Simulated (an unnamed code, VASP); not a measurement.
# YGeB (YGeB in the AlB2 type) in two plane-wave programs

Aim: how closely do two programs agree when they are given the same cell, functional and k mesh? The cell is generated by rule, not measured, and may not be a known phase. The cell is taken from a series of runs on this material, whose earlier steps may have relaxed, scaled, displaced or heated it; both programs get it as it stands.

Method: plane waves, with VASP 6.6.1 beside it; PBE, in the unnamed code.

The structure was built from a prototype and need not be the compound's stable phase.

## Step 1: The structure

It takes space group P-6m2 (No. 187, hexagonal). Conventional cell: a = 3.646 Å, b = 3.646 Å, c = 4.147 Å, α = 90.00°, β = 90.00°, γ = 120.00°. Nearest to Y lie 6 B at 2.95 Å and 6 Ge at 2.95 Å. Nearest to B lie 3 Ge at 2.10 Å and 6 Y at 2.95 Å. Nearest to Ge lie 3 B at 2.10 Å and 6 Y at 2.95 Å. Farther neighbours are not listed.

Coordinates:

```cif
data_structure
_symmetry_space_group_name_H-M 'P-6m2'
_symmetry_Int_Tables_number 187
_cell_length_a 3.6459
_cell_length_b 3.6459
_cell_length_c 4.1474
_cell_angle_alpha 90.000
_cell_angle_beta 90.000
_cell_angle_gamma 120.000
_cell_volume 47.74
loop_
_atom_site_label
_atom_site_type_symbol
_atom_site_symmetry_multiplicity
_atom_site_Wyckoff_symbol
_atom_site_fract_x
_atom_site_fract_y
_atom_site_fract_z
_atom_site_occupancy
Y1 Y 1 a 0.00000 0.00000 0.00000 1
B1 B 1 d 0.33333 0.66667 0.50000 1
Ge1 Ge 1 f 0.66667 0.33333 0.50000 1
```

## Step 2: unnamed code: relaxation of cell and atoms, PBE, pair 1

The unnamed code runs on its PAW soft_1 files.

The relaxed volume is the usual yardstick between codes: in a stiff, nearly cubic crystal its relative difference is about their pressure difference at one cell divided by the bulk modulus.

The input, input.yaml:

```yaml
crystal:
  lattice:
    - [3.6459172548, 0.0, 0.0]
    - [-1.8229586274, 3.1574569627, 0.0]
    - [0.0, 0.0, 4.1474239252]
  atoms:
    - { symbol: "Y", position: [0.0, 0.0, 0.0] }
    - { symbol: B, position: [0.3333333333, 0.6666666667, 0.5] }
    - { symbol: Ge, position: [0.6666666667, 0.3333333333, 0.5] }
kpoints:
  mp_grid: { grid: [9, 9, 6] }
hamiltonian:
  xc: pbe
  pseudopotentials: { kind: paw, paw: { folder: soft_1 } }
scf:
  occupations: { method: methfessel_paxton, width: 0.2 }
output:
  forces: true
  stress: true
  eigenvalues: true
relax:
  adjacent_minimum: "off"
  f_tol: 0.001
  max_steps: 60
  cell: { stress_tol: 0.01 }
```

The run is started by

```console
$ dft run input.yaml --threads 4 --pin off --max-ram 12288MiB --backend cpu --events-out ev --progress --plain --runs-dir out
```

Numbers of over 12 decimals in the logs are rounded to 6 here.

Output:

```text
Engine: dft, aarch64-unknown-linux-gnu
Pseudopotentials: kind: paw
Pseudopotential: Y, paw, valence charge 11, recommended cutoff 420 eV (normal), soft_1/Y.paw
Pseudopotential: B, paw, valence charge 3, recommended cutoff 420 eV (normal), soft_1/B.paw
Pseudopotential: Ge, paw, valence charge 14, recommended cutoff 420 eV (normal), soft_1/Ge.paw
Functional definition: PBE
  parameter kappa = 0.804
  parameter beta = 0.066725
  exchange = pbe_x(kappa = kappa, mu = beta*pi^2/3)
  correlation = pbe_c(beta = beta)
Crystal: 3 atoms, lattice volume = 47.744 Å³
Basis set: ecut = 420 eV, 913 PW (Γ), exchange–correlation on 50×50×60 points (8 copies of the dense FFT grid, shifted against one another)
Bands: 18, of which v1, the nominal top of the filled ones, is band 14 counted from 1 (13 counted from 0)
Symmetry: 12 space group operations
Space group: P-6m2 (ITA 187), of the structure as read, at distance tolerance 3.6e-5 Å
k-points: 48 of 486 (time reversal used)
Non-local potential: Y, projectors of the file, l = 0: 3, l = 1: 2, l = 2: 2, l = 3: 1
Non-local potential: B, projectors of the file, l = 0: 2, l = 1: 2, l = 2: 1
Non-local potential: Ge, projectors of the file, l = 0: 2, l = 1: 2, l = 2: 3, l = 3: 1
PAW form: soft (Blöchl's): semilocal exchange-correlation on the pseudo side does not see the compensation charge
PAW one-centre angular grid: Y, 590 points (default); XC on 64 Gauss nodes
PAW one-centre angular grid: B, 110 points (default); XC on 64 Gauss nodes
PAW one-centre angular grid: Ge, 590 points (default); XC on 64 Gauss nodes
Initial density: superposition of atomic densities (chi_scale 0.1, normalization cell, long waves kept (reshape's long-wave potential 0.00 eV rms))
Initial wavefunctions: pseudopotential atomic-orbital guess
Functional: x = pbe(κ = 0.804, μ = 0.219515), c = pbe(β = 0.066725)
SCF iter   1: F=—  HF=-8301.584296 eV  |F-HF|=—  |Δ(HF+E_count)|=         —  Δρ=4.79e-2  dr2=1.62e0  ethr=3.10e-3  ⟨swp⟩=5.0  Hψ=3608  notcnv=0
preconditioner: auto → none  [metal: Δε(μ)=0.131 eV  Ē_g=18.252 eV  σ=0.200 eV  W_gap=0.46  n_scr=8 (ndim 8)  ℏωp=27.4 eV  f_vac=0.000  D(μ)=0.63/eV (n_scr^D=2)  sad-step TF]
SCF iter   2: F=—  HF=-8301.172172 eV  |F-HF|=—  |Δ(HF+E_count)|=   4.12e-1  S|Δr|=    0.00e0  Δρ=2.52e-2  dr2=4.21e-1  ethr=3.10e-3  ⟨swp⟩=2.0  Hψ=2013  notcnv=0
SCF iter   3: F=—  HF=-8301.048660 eV  |F-HF|=—  |Δ(HF+E_count)|=   1.24e-1  S|Δr|=    0.00e0  Δρ=6.42e-3  dr2=2.84e-2  ethr=1.50e-3  ⟨swp⟩=2.1  Hψ=1683  notcnv=0
SCF iter   4: F=—  HF=-8301.040916 eV  |F-HF|=—  |Δ(HF+E_count)|=   7.74e-3  S|Δr|=    0.00e0  Δρ=2.33e-3  dr2=3.34e-3  ethr=1.02e-4  ⟨swp⟩=2.1  Hψ=1760  notcnv=0
SCF iter   5: F=—  HF=-8301.041364 eV  |F-HF|=—  |Δ(HF+E_count)|=   4.48e-4  S|Δr|=    0.00e0  Δρ=1.22e-3  dr2=1.25e-3  ethr=1.19e-5  ⟨swp⟩=2.1  Hψ=1444  notcnv=0
SCF iter   6: F=—  HF=-8301.041379 eV  |F-HF|=—  |Δ(HF+E_count)|=   1.47e-5  S|Δr|=    0.00e0  Δρ=2.64e-4  dr2=1.29e-5  ethr=4.45e-6  ⟨swp⟩=2.0  Hψ=1100  notcnv=0
SCF iter   7: F=—  HF=-8301.041411 eV  |F-HF|=—  |Δ(HF+E_count)|=   3.24e-5  S|Δr|=    0.00e0  Δρ=4.61e-5  dr2=8.41e-7  ethr=4.62e-8  ⟨swp⟩=2.0  Hψ=1490  notcnv=0
SCF iter   8: F=-8301.041411 eV  HF=-8301.041411 eV  |F-HF|=1.04e-9  |Δ(HF+E_count)|=   1.17e-7  S|Δr|=    0.00e0  Δρ=5.04e-6  dr2=7.91e-9  ethr=3.57e-10  ⟨swp⟩=5.6  Hψ=3912  notcnv=0
SCF 1 converged in 8 iterations: F = -8301.041411 eV  dr2 = 7.91e-9
  greatest PAW one-centre occupation: 0.998 electrons in one spin orbital (limit 2), on the Ge atom at site 2 (counted from 0), in its partial waves of l = 2
relax step   1: F+E_penalty+E_count = -8301.04141098 eV  Δ(F+E_penalty+E_count) = +0.000e0 eV  max|allowed force component| = 2.432e-16 eV/Å  Δτ_max = 0.0000 Å  P = -0.048 GPa  Ω = 47.744 Å³  (8 SCF iters, dr2 threshold 1.00e-7 eV, accepted)
[...]
relax step   2: F+E_penalty+E_count = -8301.04142238 eV  Δ(F+E_penalty+E_count) = -1.140e-5 eV  max|allowed force component| = 4.445e-16 eV/Å  Δτ_max = 0.0000 Å  P = +0.002 GPa  Ω = 47.726 Å³  energy of the carried Pulay correction = +7.164e-6 eV  (4 SCF iters, dr2 threshold 1.20e-8 eV, accepted)
[...]
relax step   3: F+E_penalty+E_count = -8301.04142131 eV  Δ(F+E_penalty+E_count) = +1.061e-6 eV  max|allowed force component| = 5.609e-17 eV/Å  Δτ_max = 0.0000 Å  P = -0.003 GPa  Ω = 47.730 Å³  energy of the carried Pulay correction = +5.836e-6 eV  (4 SCF iters, dr2 threshold 6.68e-10 eV, accepted)
[...]
relax step   4: F+E_penalty+E_count = -8301.04142163 eV  Δ(F+E_penalty+E_count) = -3.166e-7 eV  max|allowed force component| = 3.084e-17 eV/Å  Δτ_max = 0.0000 Å  P = -0.003 GPa  Ω = 47.730 Å³  stress off target by 8.16e-3 GPa  SCF on the basis re-selected at this cell (its energy is not comparable with the rows above)  (7 SCF iters)
basis re-selected at this cell: Δ(F+E_penalty+E_count) = -3.166e-7 eV, ΔP = -0.000 GPa vs the last step (what re-selecting the basis moved, of the pressure what is left beyond the Pulay correction that the steps carried, after the strain that the cell walked since its last selection, with what the two solves' SCF thresholds leave and, on support functions, any second-order correction that the steps lacked; it is no m [...]
SCF converged after 7 iterations
Stability not checked: this state was not tested for a lower state beside it, because cold or Methfessel-Paxton smearing, or corrected tetrahedra, fill the levels in a way that the test cannot read (fill_not_monotonic; see scf.lower_state_search)
Free energy (F): -8301.041422 eV
Harris-Foulkes:  -8301.041422 eV  (|F-HF|=0.00e0)
Internal energy: -8301.041099 eV  (E = F + TS)
E sigma→0 (E₀):  -8301.041341 eV
Entropy (-TS):   -0.000322 eV (-0.107 meV/atom)
Fermi energy:    13.358819 eV
--- Per-component energies (eV) ---
  E_band       = -156.120819
  E_kinetic    = 459.855551
  E_local      = -2561.077483  (includes V_loc(G=0)·N_el)
  E_nonlocal   = 253.984285
  E_hartree    = 1169.340134
  E_xc         = -284.844191
  E_vxc        = -311.842238  (∫ρ·V_xc dr)
  E_paw        = -4909.141961  (= ΣΔE_a)
  E_vpaw       = -335.721250  (= ΣTr[D̂ρ^β])
  E_aug_tail   = 0.000048  (compensation charges beyond the density's cutoff)
  E_ewald      = -2429.157481
  E_smearing   = -0.000322  (= −TS)
  E_closure    = -0.000000  (closes the sum)
  Σ components = -8301.041422   (vs F -8301.041422, Δ=0.00e0)
--- Forces (eV/Å), atoms counted from 1 ---
  atom   1  Y     -0.00000000     0.00000000     0.00000000
  atom   2  B     -0.00000000    -0.00000000     0.00000000
  atom   3  Ge    -0.00000000     0.00000000     0.00000000
  max |Σ_I F_I| component: 3.06e-17 eV/Å
--- Stress (GPa, compression-positive) ---
       -0.000243      -0.000000       0.000000
        0.000000      -0.000243      -0.000000
        0.000000      -0.000000      -0.008162
  P = ⅓ Tr σ = -0.0029 GPa (-0.029 kbar)
--- Band table (eV; the first three rows and the last of 48) ---
  k-point 0: bands = [... 10 lower, 10.1247, 10.6998, 10.6998, 11.4712, 14.2721, 15.9365, 15.9365, 16.3700]
  k-point 1: bands = [... 10 lower, 8.9053, 10.8449, 10.8449, 12.6198, 14.4153, 14.8118, 14.8118, 16.1122]
  k-point 2: bands = [... 10 lower, 7.4938, 11.1973, 11.1973, 13.9341, 13.9341, 14.0465, 14.7886, 15.1158]
  k-point 47: bands = [... 10 lower, 4.6532, 7.8225, 10.4561, 10.8526, 16.1859, 17.0530, 17.5023, 17.5929]
--- Relaxed structure (3 steps of the walk, 3 accepted, 1 SCFs on fresh bases) ---
  F+E_penalty+E_count = -8301.04142163 eV   max|allowed force component| = 3.084e-17 eV/Å   (the final SCF, on the basis selected at the relaxed cell)
  cell:  # Å, volume = 47.7302 Å³
    - [3.645058, 0, 0]
    - [-1.822529, 3.156713, 0]
    - [0, 0, 4.148147]
  atoms:
    - { symbol: Y, position: [0, 0, 0] }
    - { symbol: B, position: [0.333333, 0.666667, 0.500000] }
    - { symbol: Ge, position: [0.666667, 0.333333, 0.500000] }
```

It took 6 s on 4 threads of Arm Neoverse V1, shared host; peak memory 0.41 GiB.

The column dr2 measures how far the density is from self-consistency, as an energy; F and HF (Harris–Foulkes) agree once it is small.

## Step 3: VASP: relaxation of cell and atoms, PBE, pair 1

The same cell, functional, mesh and smearing now go to VASP, with its own data sets.

Lines of VASP's logs that name or quote its potential files are left out.

The input, INCAR:

```
SYSTEM = YGeB
PREC = Accurate
ENCUT = 500
EDIFF = 1E-07
NELM = 120
ISMEAR = 1
SIGMA = 0.2
LREAL = .FALSE.
ALGO = Normal
GGA = PE
NBANDS = 20
LASPH = .TRUE.
LORBIT = 11
LWAVE = .FALSE.
LCHARG = .FALSE.
ISIF = 3
IBRION = 2
NSW = 80
EDIFFG = -0.005
GGA_COMPAT = .FALSE.
NELMIN = 4
KPAR = 2
```

The input, POSCAR:

```
YGeB
1.0
    3.6459170000      0.0000000000      0.0000000000
   -1.8229590000      3.1574570000      0.0000000000
    0.0000000000      0.0000000000      4.1474240000
Y B Ge
1 1 1
Direct
    0.0000000000      0.0000000000      0.0000000000
    0.3333333720      0.6666665611      0.5000000000
    0.6666669023      0.3333334389      0.5000000000
```

The input, KPOINTS:

```
Automatic mesh
0
Gamma
9 9 6
0 0 0
```

Potentials, in the order of the species: Y_sv, B and Ge_d (PBE family, release 64).

The run is started by

```console
$ mpirun -np 2 vasp_std
```

Output:

```text
[banner, memory and clock lines left out]
running    2 mpi-ranks, on    1 nodes
 distrk:  each k-point on    1 cores,    2 groups
 distr:  one band on    1 cores,    1 groups

 POSCAR found type information on POSCAR Y B Ge
 POSCAR found :  3 types and       3 ions
 LDA part: xc-table for (Slater+PW92), standard interpolation
 POSCAR, INCAR and KPOINTS ok, starting setup
 FFT: planning ... GRIDC
 FFT: planning ... GRID_SOFT
 FFT: planning ... GRID
 WAVECAR not read
 entering main loop
       N       E                     dE             d eps       ncg     rms          rms(c)
DAV:   1     0.196612952989E+03    0.19661E+03   -0.14000E+04  2164   0.289E+03
DAV:   2     0.385921823420E+01   -0.19275E+03   -0.18559E+03  1952   0.634E+02
DAV:   3    -0.195300285982E+02   -0.23389E+02   -0.23078E+02  2240   0.127E+02
DAV:   4    -0.204541425489E+02   -0.92411E+00   -0.91940E+00  2660   0.233E+01
DAV:   5    -0.204787692903E+02   -0.24627E-01   -0.24602E-01  2512   0.385E+00    0.262E+01
DAV:   6    -0.191520665319E+02    0.13267E+01   -0.37682E+00  2356   0.988E+00    0.190E+01
DAV:   7    -0.191066774521E+02    0.45389E-01   -0.78995E-01  3076   0.504E+00    0.889E+00
DAV:   8    -0.191002316702E+02    0.64458E-02   -0.15363E-01  2492   0.195E+00    0.145E+00
DAV:   9    -0.190963292430E+02    0.39024E-02   -0.22044E-02  2304   0.674E-01    0.590E-01
DAV:  10    -0.190962562194E+02    0.73024E-04   -0.24385E-03  2520   0.408E-01    0.203E-01
DAV:  11    -0.190962211681E+02    0.35051E-04   -0.21016E-04  2468   0.119E-01    0.832E-02
DAV:  12    -0.190962140318E+02    0.71363E-05   -0.39507E-05  2824   0.412E-02    0.644E-03
DAV:  13    -0.190962143952E+02   -0.36344E-06   -0.38427E-06  2820   0.221E-02    0.136E-02
DAV:  14    -0.190962138603E+02    0.53487E-06   -0.80902E-07  2348   0.725E-03    0.225E-03
DAV:  15    -0.190962138996E+02   -0.39292E-07   -0.64937E-08  1424   0.287E-03
   1 F= -.19096214E+02 E0= -.19096109E+02  d E =-.190962E+02
 curvature:   0.00 expect dE= 0.000E+00 dE for cont linesearch  0.000E+00
 trial: gam= 0.00000 g(F)=  0.187E-41 g(S)=  0.122E-03 ort = 0.000E+00 (trialstep = 0.100E+01)
 search vector abs. value=  0.122E-03
 bond charge predicted
       N       E                     dE             d eps       ncg     rms          rms(c)
DAV:   1    -0.190973837418E+02   -0.11699E-02   -0.19270E-02  2616   0.211E+00    0.238E-01
DAV:   2    -0.190965065265E+02    0.87722E-03   -0.19700E-03  2472   0.693E-01    0.117E-01
DAV:   3    -0.190962234437E+02    0.28308E-03   -0.97455E-04  3296   0.337E-01    0.767E-02
DAV:   4    -0.190962252020E+02   -0.17583E-05   -0.45988E-05  2312   0.601E-02    0.629E-02
DAV:   5    -0.190962299094E+02   -0.47075E-05   -0.22390E-05  3036   0.385E-02    0.113E-02
DAV:   6    -0.190962300826E+02   -0.17315E-06   -0.82764E-07  2216   0.972E-03    0.923E-03
DAV:   7    -0.190962308956E+02   -0.81307E-06   -0.36546E-07  2188   0.750E-03    0.265E-03
DAV:   8    -0.190962312124E+02   -0.31673E-06   -0.79731E-08  1396   0.390E-03    0.998E-04
DAV:   9    -0.190962311412E+02    0.71149E-07   -0.13595E-08  1112   0.121E-03
   2 F= -.19096231E+02 E0= -.19096130E+02  d E =-.172416E-04
 trial-energy change:   -0.000017  1 .order   -0.000016   -0.000122    0.000091
 step:   0.5848(harm=  0.5734)  dis= 0.00000  next Energy=   -19.096250 (dE=-0.359E-04)
 bond charge predicted
       N       E                     dE             d eps       ncg     rms          rms(c)
DAV:   1    -0.190964507523E+02   -0.21954E-03   -0.33295E-03  2616   0.880E-01    0.986E-02
DAV:   2    -0.190963017015E+02    0.14905E-03   -0.33877E-04  2488   0.285E-01    0.485E-02
DAV:   3    -0.190962531313E+02    0.48570E-04   -0.16871E-04  3304   0.140E-01    0.317E-02
DAV:   4    -0.190962524092E+02    0.72209E-06   -0.79061E-06  2304   0.250E-02    0.260E-02
DAV:   5    -0.190962506569E+02    0.17524E-05   -0.38564E-06  3036   0.160E-02    0.469E-03
DAV:   6    -0.190962505226E+02    0.13430E-06   -0.13753E-07  1756   0.409E-03    0.382E-03
DAV:   7    -0.190962501385E+02    0.38409E-06   -0.70371E-08  1396   0.329E-03    0.100E-03
DAV:   8    -0.190962500255E+02    0.11302E-06   -0.19336E-08  1076   0.178E-03    0.407E-04
DAV:   9    -0.190962500578E+02   -0.32320E-07   -0.39539E-09  1016   0.552E-04
   3 F= -.19096250E+02 E0= -.19096147E+02  d E =-.361582E-04
 curvature:  -0.29 expect dE=-0.294E-06 dE for cont linesearch -0.220E-07
 trial: gam= 0.03354 g(F)=  0.122E-40 g(S)=  0.103E-05 ort =-0.306E-05 (trialstep = 0.917E+00)
 search vector abs. value=  0.959E-06
 reached required accuracy - stopping structural energy minimisation
```

From OUTCAR (step 3):

```text
ion  position               nearest neighbor table
   1  0.000  0.000  0.000-   2 2.95   2 2.95   3 2.95   3 2.95   2 2.95   2 2.95   3 2.95   3 2.95
                             3 2.95   3 2.95   2 2.95   2 2.95
   2  0.333  0.667  0.500-   3 2.10   3 2.10   3 2.10   1 2.95   1 2.95   1 2.95   1 2.95   1 2.95
                             1 2.95
   3  0.667  0.333  0.500-   2 2.10   2 2.10   2 2.10   1 2.95   1 2.95   1 2.95   1 2.95   1 2.95
                             1 2.95

  LATTYP: Found a hexagonal cell.
 ALAT       =     3.6459170000
 C/A-ratio  =     1.1375530491

 Subroutine GETGRP returns: Found 12 space group operations
 (whereof 12 operations were pure point group operations)

The static configuration has the point symmetry D_3h.

 Found     48 irreducible k-points:

   k-points           NKPTS =     48   k-points in BZ     NKDIM =     48   number of bands    NBANDS=     20

   dimension x,y,z NGX =    28 NGY =   28 NGZ =   30
   dimension x,y,z NGXF=    56 NGYF=   56 NGZF=   60

   ENCUT  =  500.0 eV  36.75 Ry    6.06 a.u.   6.65  6.65  7.56*2*pi/ulx,y,z

   NELECT =      28.0000    total number of electrons

 k-points in reciprocal lattice and weights: Automatic mesh
   0.00000000  0.00000000  0.00000000       0.002
   0.11111111 -0.00000000  0.00000000       0.012
   0.22222222 -0.00000000  0.00000000       0.012
   0.33333333 -0.00000000  0.00000000       0.012
   0.44444444 -0.00000000  0.00000000       0.012
   0.11111111  0.11111111  0.00000000       0.012
   0.22222222  0.11111111  0.00000000       0.025
   0.33333333  0.11111111  0.00000000       0.025
   0.44444444  0.11111111  0.00000000       0.012
[...]
0.33333333  0.22222222  0.50000000       0.025
   0.33333333  0.33333333  0.50000000       0.004

 average (electrostatic) potential at core
       1 -33.9671       2 -26.9334       3 -73.0096

 E-fermi :   6.8592

 k-point     1 :       0.0000    0.0000    0.0000
  band No.  band energies     occupation
    ...
     10      -6.3086      2.00000
     11       3.6235      2.00000
     12       4.1984      2.00000
     13       4.1984      2.00000
     14       4.9661      2.00000
     15       7.7840     -0.00000
     16       9.4430     -0.00000
     17       9.4430     -0.00000
     18       9.8711     -0.00000
     19       9.8711     -0.00000
    ...

 k-point     2 :       0.1111   -0.0000    0.0000
  band No.  band energies     occupation
    ...
     10      -6.1215      2.00000
     11       3.2133      2.00000
     12       3.5744      2.00000
     13       4.0481      2.00000
     14       5.1474      2.00000
     15       8.2660     -0.00000
     16       9.2282     -0.00000
     17       9.3572     -0.00000
     18       9.7405     -0.00000
     19       9.9396     -0.00000
    ...

 k-point     3 :       0.2222   -0.0000    0.0000
  band No.  band energies     occupation
    ...
     10      -5.5811      2.00000
     11       1.4798      2.00000
     12       3.4824      2.00000
     13       3.6897      2.00000
     14       5.3853      2.00000
     15       7.8535     -0.00000
     16       9.3985     -0.00000
     17       9.4428     -0.00000
     18       9.6610     -0.00000
     19      10.0037     -0.00000
    ...

  Total        0.0000679      0.0000679      0.0079892     -0.0000000     -0.0000000      0.0000000
  in kB        0.0022819      0.0022819      0.2684535     -0.0000000     -0.0000000      0.0000000
  external PRESSURE =       0.0910057 kB  Pullay stress =       0.0000000 kB

  energy-cutoff  :      500.00
  volume of cell :       47.68
      direct lattice vectors                 reciprocal lattice vectors
     3.643881256  0.000000000  0.000000000     0.274432653  0.158443797 -0.000000000
    -1.821941127  3.155693993 -0.000000000    -0.000000000  0.316887506 -0.000000000
     0.000000000  0.000000000  4.146535499    -0.000000000  0.000000000  0.241165185

 POSITION                                       TOTAL-FORCE (eV/Angst)
 -----------------------------------------------------------------------------------
      0.00000      0.00000      0.00000        -0.000000     -0.000000      0.000000
      0.00000      2.10380      2.07327        -0.000000     -0.000000      0.000000
      1.82194      1.05190      2.07327         0.000000      0.000000      0.000000
 -----------------------------------------------------------------------------------
    total drift:                               -0.000309     -0.000176     -0.000000

  FREE ENERGIE OF THE ION-ELECTRON SYSTEM (eV)
  ---------------------------------------------------
  free  energy   TOTEN  =       -19.0962500578 eV

  energy  without entropy=      -19.0959413668  energy(sigma->0) =      -19.09614716

 reached required accuracy - stopping structural energy minimisation

 total charge
# of ion       s       p       d       f       tot
--------------------------------------------------
    1        2.156   6.338   1.176   0.041   9.710
    2        0.639   1.099   0.000   0.000   1.738
    3        1.075   1.460  10.085   0.000  12.619
--------------------------------------------------
tot          3.869   8.896  11.260   0.041  24.067

[... 3 further parts left out ...]
```

The k-mesh is coarse for a metal. The run keeps the 12 symmetry operations of its start, so it cannot find a distortion of lower symmetry.

## Step 4: Comparison

Known differences besides the potentials themselves: the cutoff is 420 eV in the unnamed code and 500 eV in VASP; the unnamed code adds a Pulay correction to the stress that steers its cell, VASP none. Total energies have different zeros and are not compared.

Both answers:

| quantity | unnamed code | VASP | difference |
| --- | --- | --- | --- |
| volume (Å³) | 47.73 | 47.68 | +0.10 % |
| edge a after relaxation, in the typed setting (Å) | 3.645 | 3.644 | +0.03 % |
| edge c after relaxation, in the typed setting (Å) | 4.148 | 4.146 | +0.04 % |

[end of part 1 of 2]

[Lines on the potential files, build, host, timing and source positions are cut from VASP's logs without a mark.]

[Logs are printed without paths, hosts, clocks, repeated set-up lines and the standing remarks that a program may print on its own settings, such as how far it seeks lower states.]

[Hosts, paths, dates, database ids (printed as entryN), source tags and the programs' standing remarks are cut or masked in the printed files.]

[VASP runs that did not converge can be left out without a line of their own.]
